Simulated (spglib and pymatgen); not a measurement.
The cell below is in an arbitrary setting: basis, origin, orientation and order of atoms are not standard.

```
Ba2V(CuS2)3
1.0
    2.21984     7.41723     4.63218
   -6.07485    -0.91495    -9.20374
   -2.57899    -1.47840     8.31884
Ba Cu S V
4 6 12 2
Direct
  0.33442   0.70466   0.77531
  0.90416   0.77440   0.34505
  0.15526   0.41436   0.09395
  0.58552   0.34462   0.52421
  0.41403   0.23632   0.09590
  0.90611   0.21316   0.60382
  0.07565   0.88270   0.77336
  0.32894   0.89361   0.51873
  0.58357   0.90586   0.26544
  0.16074   0.22541   0.35053
  0.31151   0.86406   0.23694
  0.87861   0.17532   0.30116
  0.17817   0.25496   0.63232
  0.65338   0.21148   0.07319
  0.83630   0.90754   0.79607
  0.11137   0.94400   0.06840
  0.88340   0.45464   0.84317
  0.37831   0.17502   0.80086
  0.60628   0.66438   0.02609
  0.61107   0.94370   0.56810
  0.04715   0.62394   0.50130
  0.44253   0.49508   0.36796
  0.63346   0.19813   0.82325
  0.85622   0.92089   0.04601
```

Find the space group, the conventional cell and the occupied Wyckoff positions.

Monoclinic, point group 2/m, Pearson symbol mS48; the primitive cell holds 24 atoms. Sites, in one of the equivalent choices of origin:

Space group C2/c (No. 15); a = 15.2145 Å, b = 8.9821 Å, c = 10.7588 Å, α = γ = 90.00°, β = 133.36°

| atom | site | symmetry | x | y | z |
|---|---|---|---|---|---|
| Ba | 8f | 1 | 0.1800 | 0.0349 | 0.0556 |
| V | 4e | 2 | 0.0000 | 0.3614 | 0.2500 |
| Cu | 8f | 1 | 0.0116 | 0.6652 | 0.0076 |
| Cu | 4e | 2 | 0.0000 | 0.6659 | 0.2500 |
| S | 8f | 1 | 0.3843 | 0.0001 | 0.0180 |
| S | 8f | 1 | 0.3799 | 0.3155 | 0.2621 |
| S | 8f | 1 | 0.1216 | 0.2265 | 0.2566 |

Structure: Materials Project mp-560493, relaxed with DFT. Worked out with spglib and pymatgen to 0.01 Å.
